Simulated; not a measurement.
def2 core potentials replace the inner electrons of In.

**InSi58H60 (central Si replaced) (charge 0, multiplicity 2)**

Level of theory: PBE-D3(BJ)/def2-SVP run with an electronic-structure code.

```
Quantity                                Value
-----------------------------  --------------
highest occupied spin orbital        -5.28 eV
dipole moment                          1.60 D
total energy                   -17004.3193 Ha
```

Bonds (Å): In1–Si2 2.629, In1–Si3 2.601, In1–Si4 2.527, In1–Si5 2.527, Si2–Si6 2.335, Si2–Si8 2.335, Si2–Si11 2.355, Si3–Si7 2.337, Si3–Si9 2.336, Si3–Si12 2.362, Si4–Si10 2.342, Si4–Si14 2.343, Si4–Si15 2.347, Si5–Si13 2.342, Si5–Si16 2.345, Si5–Si17 2.347, Si6–Si18 2.364, Si6–Si20 2.373, Si6–Si36 2.369, Si7–Si18 2.363, Si7–Si21 2.374, Si7–Si38 2.367, Si8–Si19 2.363, Si8–Si22 2.372, Si8–Si37 2.369, Si9–Si19 2.363, Si9–Si23 2.374, Si9–Si39 2.366, Si10–Si20 2.368, Si10–Si21 2.371, Si10–Si42 2.363, Si11–Si24 2.367, Si11–Si25 2.367, Si11–Si40 2.380, Si12–Si26 2.367, Si12–Si27 2.367, Si12–Si41 2.378, Si13–Si22 2.369, Si13–Si23 2.370, Si13–Si43 2.363, Si14–Si24 2.365, Si14–Si28 2.375, Si14–Si44 2.362, Si15–Si26 2.365, Si15–Si29 2.373, Si15–Si45 2.363, Si16–Si25 2.364, Si16–Si28 2.374, Si16–Si46 2.363, Si17–Si27 2.365, Si17–Si29 2.373, Si17–Si47 2.362, Si18–Si30 2.357, Si18–H60 1.512, Si19–Si30 2.357, Si19–H61 1.512, Si20–Si31 2.352, Si20–H62 1.513, Si21–Si32 2.352, Si21–H63 1.513, Si22–Si33 2.352, Si22–H64 1.513, Si23–Si34 2.352, Si23–H65 1.513, Si24–Si31 2.352, Si24–H66 1.513, Si25–Si33 2.352, Si25–H67 1.513, Si26–Si32 2.351, Si26–H68 1.513, Si27–Si34 2.352, Si27–H69 1.513, Si28–Si35 2.352, Si28–H70 1.513, Si29–Si35 2.352, Si29–H71 1.513, Si30–H72 1.504, Si30–H73 1.504, Si31–H74 1.504, Si31–H75 1.503, Si32–H76 1.504, Si32–H77 1.503, Si33–H78 1.504, Si33–H79 1.503, Si34–H80 1.504, Si34–H81 1.503, Si35–H82 1.504, Si35–H83 1.504, Si36–Si48 2.368, Si36–Si50 2.365, Si36–H84 1.512, Si37–Si48 2.368, Si37–Si51 2.365, Si37–H85 1.512, Si38–Si49 2.369, Si38–Si52 2.365, Si38–H86 1.512, Si39–Si49 2.369, Si39–Si53 2.366, Si39–H87 1.512, Si40–Si50 2.367, Si40–Si51 2.367, Si40–H88 1.513, Si41–Si52 2.367, Si41–Si53 2.367, Si41–H89 1.513, Si42–Si54 2.371, Si42–Si55 2.370, Si42–H90 1.513, Si43–Si56 2.370, Si43–Si57 2.370, Si43–H91 1.513, Si44–Si54 2.370, Si44–Si58 2.368, Si44–H92 1.512, Si45–Si55 2.370, Si45–Si58 2.369, Si45–H93 1.513, Si46–Si56 2.370, Si46–Si59 2.369, Si46–H94 1.512, Si47–Si57 2.370, Si47–Si59 2.368, Si47–H95 1.513, Si48–H96 1.503, Si48–H97 1.512, Si49–H98 1.512, Si49–H99 1.503, Si50–H100 1.502, Si50–H101 1.512, Si51–H102 1.502, Si51–H103 1.511, Si52–H104 1.503, Si52–H105 1.512, Si53–H106 1.503, Si53–H107 1.512, Si54–H108 1.512, Si54–H109 1.504, Si55–H110 1.512, Si55–H111 1.504, Si56–H112 1.512, Si56–H113 1.504, Si57–H114 1.512, Si57–H115 1.504, Si58–H116 1.504, Si58–H117 1.512, Si59–H118 1.512, Si59–H119 1.504. Angles (°): Si2–In1–Si3 99.3, Si2–In1–Si4 109.7, Si2–In1–Si5 110.3, Si3–In1–Si4 111.5, Si3–In1–Si5 111.2, Si4–In1–Si5 113.8, In1–Si2–Si6 108.8, In1–Si2–Si8 108.2, In1–Si2–Si11 98.5, Si6–Si2–Si8 116.2, Si6–Si2–Si11 111.9, Si8–Si2–Si11 111.7, In1–Si3–Si7 109.4, In1–Si3–Si9 109.6, In1–Si3–Si12 98.1, Si7–Si3–Si9 116.2, Si7–Si3–Si12 111.0, Si9–Si3–Si12 111.1, In1–Si4–Si10 108.6, In1–Si4–Si14 106.3, In1–Si4–Si15 104.6, Si10–Si4–Si14 113.4, Si10–Si4–Si15 112.6, Si14–Si4–Si15 110.7, In1–Si5–Si13 108.5, In1–Si5–Si16 105.9, In1–Si5–Si17 105.0, Si13–Si5–Si16 113.3, Si13–Si5–Si17 112.7, Si16–Si5–Si17 110.8, Si2–Si6–Si18 108.0, Si2–Si6–Si20 110.3, Si2–Si6–Si36 105.4, Si18–Si6–Si20 110.8, Si18–Si6–Si36 110.6, Si20–Si6–Si36 111.5, Si3–Si7–Si18 107.5, Si3–Si7–Si21 110.2, Si3–Si7–Si38 106.1, Si18–Si7–Si21 110.3, Si18–Si7–Si38 110.7, Si21–Si7–Si38 111.8, Si2–Si8–Si19 108.4, Si2–Si8–Si22 110.5, Si2–Si8–Si37 105.4, Si19–Si8–Si22 110.6, Si19–Si8–Si37 110.4, Si22–Si8–Si37 111.4, Si3–Si9–Si19 107.2, Si3–Si9–Si23 110.1, Si3–Si9–Si39 106.2, Si19–Si9–Si23 110.4, Si19–Si9–Si39 110.9, Si23–Si9–Si39 111.9, Si4–Si10–Si20 109.2, Si4–Si10–Si21 109.8, Si4–Si10–Si42 106.4, Si20–Si10–Si21 107.6, Si20–Si10–Si42 111.9, Si21–Si10–Si42 112.0, Si2–Si11–Si24 113.1, Si2–Si11–Si25 113.2, Si2–Si11–Si40 103.9, Si24–Si11–Si25 109.1, Si24–Si11–Si40 108.6, Si25–Si11–Si40 108.6, Si3–Si12–Si26 113.0, Si3–Si12–Si27 113.0, Si3–Si12–Si41 104.6, Si26–Si12–Si27 108.5, Si26–Si12–Si41 108.8, Si27–Si12–Si41 108.8, Si5–Si13–Si22 109.3, Si5–Si13–Si23 109.8, Si5–Si13–Si43 106.4, Si22–Si13–Si23 107.5, Si22–Si13–Si43 111.9, Si23–Si13–Si43 111.9, Si4–Si14–Si24 106.9, Si4–Si14–Si28 109.7, Si4–Si14–Si44 107.0, Si24–Si14–Si28 108.5, Si24–Si14–Si44 112.2, Si28–Si14–Si44 112.3, Si4–Si15–Si26 107.7, Si4–Si15–Si29 110.1, Si4–Si15–Si45 106.9, Si26–Si15–Si29 108.2, Si26–Si15–Si45 112.0, Si29–Si15–Si45 111.8, Si5–Si16–Si25 107.1, Si5–Si16–Si28 110.0, Si5–Si16–Si46 106.9, Si25–Si16–Si28 108.3, Si25–Si16–Si46 112.2, Si28–Si16–Si46 112.2, Si5–Si17–Si27 107.5, Si5–Si17–Si29 109.7, Si5–Si17–Si47 106.9, Si27–Si17–Si29 108.4, Si27–Si17–Si47 112.1, Si29–Si17–Si47 112.1, Si6–Si18–Si7 110.5, Si6–Si18–Si30 109.8, Si6–Si18–H60 108.7, Si7–Si18–Si30 109.3, Si7–Si18–H60 109.1, Si30–Si18–H60 109.4, Si8–Si19–Si9 110.5, Si8–Si19–Si30 109.5, Si8–Si19–H61 108.5, Si9–Si19–Si30 109.6, Si9–Si19–H61 109.2, Si30–Si19–H61 109.5, Si6–Si20–Si10 113.5, Si6–Si20–Si31 110.1, Si6–Si20–H62 106.7, Si10–Si20–Si31 108.4, Si10–Si20–H62 108.4, Si31–Si20–H62 109.7, Si7–Si21–Si10 114.1, Si7–Si21–Si32 110.0, Si7–Si21–H63 106.7, Si10–Si21–Si32 108.3, Si10–Si21–H63 107.9, Si32–Si21–H63 109.7, Si8–Si22–Si13 113.6, Si8–Si22–Si33 110.2, Si8–Si22–H64 106.5, Si13–Si22–Si33 108.4, Si13–Si22–H64 108.3, Si33–Si22–H64 109.8, Si9–Si23–Si13 114.1, Si9–Si23–Si34 109.9, Si9–Si23–H65 106.8, Si13–Si23–Si34 108.3, Si13–Si23–H65 107.9, Si34–Si23–H65 109.7, Si11–Si24–Si14 112.0, Si11–Si24–Si31 109.5, Si11–Si24–H66 106.2, Si14–Si24–Si31 109.9, Si14–Si24–H66 109.3, Si31–Si24–H66 109.8, Si11–Si25–Si16 112.1, Si11–Si25–Si33 109.4, Si11–Si25–H67 106.1, Si16–Si25–Si33 110.2, Si16–Si25–H67 109.2, Si33–Si25–H67 109.8, Si12–Si26–Si15 112.4, Si12–Si26–Si32 109.2, Si12–Si26–H68 106.3, Si15–Si26–Si32 110.1, Si15–Si26–H68 108.8, Si32–Si26–H68 109.9, Si12–Si27–Si17 112.3, Si12–Si27–Si34 109.4, Si12–Si27–H69 106.3, Si17–Si27–Si34 110.0, Si17–Si27–H69 108.9, Si34–Si27–H69 109.9, Si14–Si28–Si16 114.9, Si14–Si28–Si35 109.0, Si14–Si28–H70 107.3, Si16–Si28–Si35 108.7, Si16–Si28–H70 107.3, Si35–Si28–H70 109.6, Si15–Si29–Si17 114.6, Si15–Si29–Si35 108.8, Si15–Si29–H71 107.2, Si17–Si29–Si35 109.1, Si17–Si29–H71 107.4, Si35–Si29–H71 109.7, Si18–Si30–Si19 111.3, Si18–Si30–H72 109.4, Si18–Si30–H73 109.9, Si19–Si30–H72 109.5, Si19–Si30–H73 109.7, H72–Si30–H73 106.9, Si20–Si31–Si24 109.0, Si20–Si31–H74 109.2, Si20–Si31–H75 111.0, Si24–Si31–H74 109.9, Si24–Si31–H75 110.5, H74–Si31–H75 107.2, Si21–Si32–Si26 108.6, Si21–Si32–H76 109.4, Si21–Si32–H77 110.9, Si26–Si32–H76 110.2, Si26–Si32–H77 110.4, H76–Si32–H77 107.3, Si22–Si33–Si25 108.8, Si22–Si33–H78 109.3, Si22–Si33–H79 111.1, Si25–Si33–H78 109.9, Si25–Si33–H79 110.5, H78–Si33–H79 107.3, Si23–Si34–Si27 108.6, Si23–Si34–H80 109.4, Si23–Si34–H81 110.9, Si27–Si34–H80 110.1, Si27–Si34–H81 110.6, H80–Si34–H81 107.2, Si28–Si35–Si29 108.3, Si28–Si35–H82 110.1, Si28–Si35–H83 110.4, Si29–Si35–H82 110.4, Si29–Si35–H83 110.2, H82–Si35–H83 107.4, Si6–Si36–Si48 113.5, Si6–Si36–Si50 112.9, Si6–Si36–H84 110.6, Si48–Si36–Si50 100.4, Si48–Si36–H84 109.3, Si50–Si36–H84 109.7, Si8–Si37–Si48 113.7, Si8–Si37–Si51 112.8, Si8–Si37–H85 110.6, Si48–Si37–Si51 100.3, Si48–Si37–H85 109.2, Si51–Si37–H85 109.8, Si7–Si38–Si49 113.7, Si7–Si38–Si52 112.6, Si7–Si38–H86 110.9, Si49–Si38–Si52 100.2, Si49–Si38–H86 109.2, Si52–Si38–H86 109.7, Si9–Si39–Si49 113.5, Si9–Si39–Si53 112.6, Si9–Si39–H87 111.0, Si49–Si39–Si53 100.3, Si49–Si39–H87 109.2, Si53–Si39–H87 109.7, Si11–Si40–Si50 114.5, Si11–Si40–Si51 114.6, Si11–Si40–H88 108.8, Si50–Si40–Si51 99.8, Si50–Si40–H88 109.4, Si51–Si40–H88 109.4, Si12–Si41–Si52 114.6, Si12–Si41–Si53 114.4, Si12–Si41–H89 108.9, Si52–Si41–Si53 99.8, Si52–Si41–H89 109.4, Si53–Si41–H89 109.4, Si10–Si42–Si54 113.0, Si10–Si42–Si55 113.1, Si10–Si42–H90 112.6, Si54–Si42–Si55 99.6, Si54–Si42–H90 108.9, Si55–Si42–H90 108.9, Si13–Si43–Si56 113.1, Si13–Si43–Si57 113.0, Si13–Si43–H91 112.6, Si56–Si43–Si57 99.5, Si56–Si43–H91 108.9, Si57–Si43–H91 108.9, Si14–Si44–Si54 112.8, Si14–Si44–Si58 112.7, Si14–Si44–H92 112.4, Si54–Si44–Si58 100.1, Si54–Si44–H92 108.9, Si58–Si44–H92 109.1, Si15–Si45–Si55 112.8, Si15–Si45–Si58 113.0, Si15–Si45–H93 112.1, Si55–Si45–Si58 100.1, Si55–Si45–H93 109.0, Si58–Si45–H93 109.1, Si16–Si46–Si56 112.8, Si16–Si46–Si59 112.9, Si16–Si46–H94 112.4, Si56–Si46–Si59 100.1, Si56–Si46–H94 108.9, Si59–Si46–H94 109.1, Si17–Si47–Si57 112.9, Si17–Si47–Si59 112.8, Si17–Si47–H95 112.2, Si57–Si47–Si59 100.1, Si57–Si47–H95 109.0, Si59–Si47–H95 109.1, Si36–Si48–Si37 110.9, Si36–Si48–H96 113.5, Si36–Si48–H97 105.5, Si37–Si48–H96 113.6, Si37–Si48–H97 105.4, H96–Si48–H97 107.2, Si38–Si49–Si39 111.1, Si38–Si49–H98 105.4, Si38–Si49–H99 113.5, Si39–Si49–H98 105.4, Si39–Si49–H99 113.5, H98–Si49–H99 107.1, Si36–Si50–Si40 109.7, Si36–Si50–H100 113.8, Si36–Si50–H101 105.8, Si40–Si50–H100 114.0, Si40–Si50–H101 105.6, H100–Si50–H101 107.3, Si37–Si51–Si40 109.7, Si37–Si51–H102 113.8, Si37–Si51–H103 105.8, Si40–Si51–H102 114.0, Si40–Si51–H103 105.5, H102–Si51–H103 107.3, Si38–Si52–Si41 109.7, Si38–Si52–H104 113.7, Si38–Si52–H105 105.9, Si41–Si52–H104 114.0, Si41–Si52–H105 105.6, H104–Si52–H105 107.3, Si39–Si53–Si41 109.7, Si39–Si53–H106 113.7, Si39–Si53–H107 105.8, Si41–Si53–H106 113.9, Si41–Si53–H107 105.6, H106–Si53–H107 107.3, Si42–Si54–Si44 111.5, Si42–Si54–H108 105.4, Si42–Si54–H109 113.4, Si44–Si54–H108 105.5, Si44–Si54–H109 113.2, H108–Si54–H109 107.0, Si42–Si55–Si45 111.3, Si42–Si55–H110 105.4, Si42–Si55–H111 113.4, Si45–Si55–H110 105.7, Si45–Si55–H111 113.2, H110–Si55–H111 107.0, Si43–Si56–Si46 111.5, Si43–Si56–H112 105.4, Si43–Si56–H113 113.4, Si46–Si56–H112 105.6, Si46–Si56–H113 113.2, H112–Si56–H113 107.0, Si43–Si57–Si47 111.3, Si43–Si57–H114 105.5, Si43–Si57–H115 113.4, Si47–Si57–H114 105.7, Si47–Si57–H115 113.2, H114–Si57–H115 107.0, Si44–Si58–Si45 110.7, Si44–Si58–H116 113.3, Si44–Si58–H117 105.8, Si45–Si58–H116 113.4, Si45–Si58–H117 105.8, H116–Si58–H117 107.2, Si46–Si59–Si47 110.7, Si46–Si59–H118 105.8, Si46–Si59–H119 113.3, Si47–Si59–H118 105.9, Si47–Si59–H119 113.3, H118–Si59–H119 107.2.
Charge 0, spin multiplicity 2.
